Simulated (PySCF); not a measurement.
Gas-phase reaction: 2 CH2CHF + 4 CF4 ⇌ 6 CF3 + C2H6

Method: PySCF energies plus ideal-gas RRHO corrections (1 bar). † marks an energy on the PBE0/def2-TZVP geometry and frequencies. CCSD(T) freezes the core. Open shells (unrestricted): CF3 (multiplicity 2); the rest are closed-shell singlets. CCSD(T) isn't extrapolated to the basis-set limit.

CCSD(T)/def2-SVP† gives ΔH°(298 K) = 1117 kJ.

Problem. What do CCSD(T)/def2-TZVPP†, LDA/def2-TZVP†, ωB97M-V/def2-TZVP† give?

Solution. CCSD(T)/def2-TZVPP†: 1115 kJ; LDA/def2-TZVP†: 1167 kJ; ωB97M-V/def2-TZVP†: 1133 kJ. For scale, ΔH°(298 K) is 1117 kJ at this level, 1133 kJ at ωB97M-V/def2-TZVP†, and runs from 817 to 1254 kJ over the 20 levels computed.
